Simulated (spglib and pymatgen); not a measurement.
## RbPO3: a form to analyse

```
CELL_PARAMETERS angstrom
      3.03688    -6.69123     0.00000
      3.03688     6.69123     0.00000
      0.00000     0.00000     4.86253
ATOMIC_POSITIONS crystal
  Rb 0.34388 0.65612 0.25000
  Rb 0.65612 0.34388 0.75000
  P  0.07760 0.92240 0.25000
  P  0.92240 0.07760 0.75000
  O  0.07889 0.34767 0.75000
  O  0.92111 0.65233 0.25000
  O  0.34767 0.07889 0.25000
  O  0.65233 0.92111 0.75000
  O  0.00000 0.00000 0.50000
  O  0.00000 0.00000 0.00000
```

Question: Convert this structure to an XYZ file.

Answer: 
```xyz
10
Lattice="3.0369 -6.6912 0.0000 3.0369 6.6912 0.0000 0.0000 0.0000 4.8625" Properties=species:S:1:pos:R:3 pbc="T T T"
Rb     3.0369     2.0893     1.2156
Rb     3.0369    -2.0893     3.6469
P      3.0369     5.6528     1.2156
P      3.0369    -5.6528     3.6469
O      1.2954     1.7985     3.6469
O      4.7783    -1.7985     1.2156
O      1.2954    -1.7985     1.2156
O      4.7783     1.7985     3.6469
O      0.0000     0.0000     2.4313
O      0.0000     0.0000     0.0000
```

Coordinates from mp-548658 of the Materials Project (computed, not measured). By spglib and pymatgen, symprec 0.01 Å.
